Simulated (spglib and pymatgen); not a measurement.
This cell was written in a non-standard basis with a shifted origin.

```
LiVPO4F
1.0
   -1.65421    -7.84694     6.57189
    5.23773     0.00000     0.00000
   -7.62421    -2.50550     6.57189
F Li O P V
2 2 8 2 2
Direct
  0.02672   0.50637   0.22700
  0.87968   0.86773   0.84888
  0.33743   0.26035   0.84130
  0.56897   0.11375   0.23458
  0.29465   0.88237   0.04006
  0.28744   0.87167   0.59225
  0.73916   0.53912   0.64095
  0.20205   0.48383   0.70253
  0.70435   0.89027   0.37335
  0.61896   0.50243   0.48363
  0.61175   0.49173   0.03582
  0.16724   0.83498   0.43493
  0.31242   0.91313   0.44156
  0.59398   0.46097   0.63432
  0.95320   0.68705   0.53794
  0.95320   0.18705   0.03794
```

Question: Determine the space group and list the independent atoms.

Answer: Triclinic, point group -1, Pearson symbol aP16; the primitive cell holds 16 atoms. Sites, in one of the equivalent choices of origin:

Space group P-1 (No. 2); a = 5.238 Å, b = 5.391 Å, c = 7.427 Å, α = 106.89°, β = 108.74°, γ = 97.81°

```
atom  site  symmetry       x       y       z
----  ----  --------  ------  ------  ------
Li      2i         1  0.2699  0.6158  0.1876
V       1a        -1  0.0000  0.0000  0.0000
V       1b        -1  0.0000  0.0000  0.5000
P       2i         1  0.6775  0.3592  0.2372
O       2i         1  0.3068  0.3414  0.6564
O       2i         1  0.3678  0.2488  0.0866
O       2i         1  0.7491  0.2140  0.3890
O       2i         1  0.8697  0.3342  0.1115
F       2i         1  0.1303  0.9265  0.2626
```

Structure: Materials Project mp-25423, relaxed with DFT. (spglib and pymatgen; tolerance 0.01 Å.)
